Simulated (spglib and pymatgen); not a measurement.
A powder of Tm(CoGe)2 is tetragonal.

Simulated powder pattern, Ag Kα, λ = 0.560885 Å (kinematic, ideal powder, no thermal factors, no anomalous dispersion; the 18 strongest lines at most, above 1 %, up to 2θ = 30°):

```json
[
 {"2θ (°)": "8.86", "I/Imax (%)": "12"},
 {"2θ (°)": "11.69", "I/Imax (%)": "30"},
 {"2θ (°)": "12.73", "I/Imax (%)": "100"},
 {"2θ (°)": "12.90", "I/Imax (%)": "6.5"},
 {"2θ (°)": "13.36", "I/Imax (%)": "95"},
 {"2θ (°)": "16.56", "I/Imax (%)": "62"},
 {"2θ (°)": "18.16", "I/Imax (%)": "36"},
 {"2θ (°)": "20.94", "I/Imax (%)": "52"},
 {"2θ (°)": "21.05", "I/Imax (%)": "6.5"},
 {"2θ (°)": "22.71", "I/Imax (%)": "23"},
 {"2θ (°)": "23.50", "I/Imax (%)": "22"},
 {"2θ (°)": "24.67", "I/Imax (%)": "29"},
 {"2θ (°)": "25.97", "I/Imax (%)": "7.9"},
 {"2θ (°)": "26.32", "I/Imax (%)": "6.9"},
 {"2θ (°)": "26.81", "I/Imax (%)": "12"},
 {"2θ (°)": "27.13", "I/Imax (%)": "23"},
 {"2θ (°)": "28.56", "I/Imax (%)": "5.3"},
 {"2θ (°)": "29.86", "I/Imax (%)": "7.8"}
]
```

**Question.** Assign Miller indices and find the cell.

**Answer.** Centring I, a = b = 3.895 Å, c = 9.986 Å, α = β = γ = 90.00°. Lines: 8.86° (101), 11.69° (110), 12.73° (103), 12.90° (004), 13.36° (112), 16.56° (200), 18.16° (105), 20.94° (213), 21.05° (204), 22.71° (116), 23.50° (220), 24.67° (215), 25.97° (008), 26.32° (310), 26.81° (303), 27.13° (312), 28.56° (118), 29.86° (305). The structure behind the pattern has space group I4/mmm (No. 139); the lines alone need not fix it.

Structure: Materials Project mp-5983, relaxed with DFT. Worked out with spglib and pymatgen to 0.01 Å.
